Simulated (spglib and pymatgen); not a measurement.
```
CELL_PARAMETERS angstrom
      0.00000     4.77865     4.77865
      4.77865     0.00000     4.77865
      4.77865     4.77865     0.00000
ATOMIC_POSITIONS crystal
  Cs 0.50000 0.50000 0.50000
  Rb 0.25000 0.25000 0.25000
  Rb 0.75000 0.75000 0.75000
  Rh 0.00000 0.00000 0.00000
  F  0.21087 0.21087 0.78913
  F  0.78913 0.78913 0.21087
  F  0.78913 0.21087 0.21087
  F  0.21087 0.78913 0.78913
  F  0.21087 0.78913 0.21087
  F  0.78913 0.21087 0.78913
```

Problem. Give the reciprocal lattice vectors (with 2π) and the volume of the Brillouin zone.

Solution. rows in 1/Å:
```
-0.6574   0.6574   0.6574
 0.6574  -0.6574   0.6574
 0.6574   0.6574  -0.6574
```

Zone volume 1.137 Å⁻³.

Problem. Reduce the Γ-centred 6×6×6 Monkhorst–Pack mesh by symmetry and time reversal: how many points are left?

Solution. 16 of 216.

Problem. Give a standard band path and its points in this reciprocal basis.

Solution. Several could match; the one computed here: the path of Hinuma et al. (seekpath, lattice type cF2): Γ–X, X–U, K–Γ, Γ–L, L–W, W–X.

```json
[
 {"point": "Γ", "k1": "0.0000", "k2": "0.0000", "k3": "0.0000"},
 {"point": "X", "k1": "0.5000", "k2": "0.0000", "k3": "0.5000"},
 {"point": "U", "k1": "0.6250", "k2": "0.2500", "k3": "0.6250"},
 {"point": "K", "k1": "0.3750", "k2": "0.3750", "k3": "0.7500"},
 {"point": "L", "k1": "0.5000", "k2": "0.5000", "k3": "0.5000"},
 {"point": "W", "k1": "0.5000", "k2": "0.2500", "k3": "0.7500"}
]
```

Structure: Materials Project mp-1111393, relaxed with DFT. By spglib and pymatgen, symprec 0.01 Å.
